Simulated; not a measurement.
Reaction R1 → P1 + P2, each structure at its B3LYP-D3(BJ)/def2-TZVP stationary point, reached from a drawn start (curvature not checked).
R1, H2Ti (SMILES [TiH2]) (charge 0, multiplicity 3):
```tsv
atom	x (Å)	y (Å)	z (Å)
Ti	0.0036	0.0049	-0.5680
H	1.5349	-0.0062	0.2936
H	-1.5384	0.0014	0.2744
```
P1, HTi (SMILES [TiH]) (charge 0, multiplicity 4):
```xyz
2

Ti    -0.00950    -0.01910    -0.88050
H      0.00950     0.01910     0.88050
```
P2: H atom, charge 0, multiplicity 2.

| level | reaction energy (kcal/mol) | cost |
|---|---|---|
| HF/def2-SVP | 40.67 | - |
| HF/def2-TZVPP | 39.29 | - |
| HF/def2-QZVPP | 39.27 | - |
| SVWN5/def2-TZVPP | 69.90 | ×0.7 |
| revPBE/def2-TZVPP | 62.16 | ×1 |
| B3LYP/def2-TZVPP | 65.11 | ×0.8 |
| PBE0/def2-TZVPP | 60.85 | ×0.6 |
| BHLYP/def2-TZVPP | 63.34 | ×0.9 |
| CAM-B3LYP/def2-TZVPP | 65.66 | ×1 |
| wB97X-V/def2-TZVPP | 66.73 | ×3 |
| wB97M-V/def2-TZVPP | 65.71 | ×3 |
| B2PLYP/def2-TZVPP | 64.12 | ×1 |
| MP2/def2-SVP | 55.90 | - |
| MP2/def2-TZVPP | 59.16 | - |
| MP2/CBS(def2-TZVPP, def2-QZVPP) | 60.89 | - |
| SCS-MP2/def2-TZVPP | 63.01 | - |
| CCSD/def2-QZVPP | 64.28 | - |
| CCSD(T)/def2-TZVPP | 64.36 | ×1 |
| CCSD(T)/def2-QZVPP | 65.02 | ×3 |
| CCSD(T)/CBS(def2-TZVPP, def2-QZVPP) | 65.51 | ×4 |

P less R. No zero-point or thermal terms; open shells are unrestricted; no spin–orbit coupling. The spin states of the d-block species are the ones drawn and need not be the lowest.

Correlated levels freeze the cores. CBS: X⁻³ extrapolation of the correlation energy, Hartree–Fock from the larger set.

Doubts at one or more of the structures used: T1 above 0.05 (CCSD/def2-QZVPP, CCSD(T)/def2-TZVPP, CCSD(T)/def2-QZVPP, CCSD(T)/CBS(def2-TZVPP, def2-QZVPP)).

Programs: an electronic-structure code. Each number belongs to the level named beside it.

Costs are rough ratios of core time to PBE/def2-TZVPP (about 30 s over the structures, on one shared machine); a dash marks a level with no comparable run of its own.
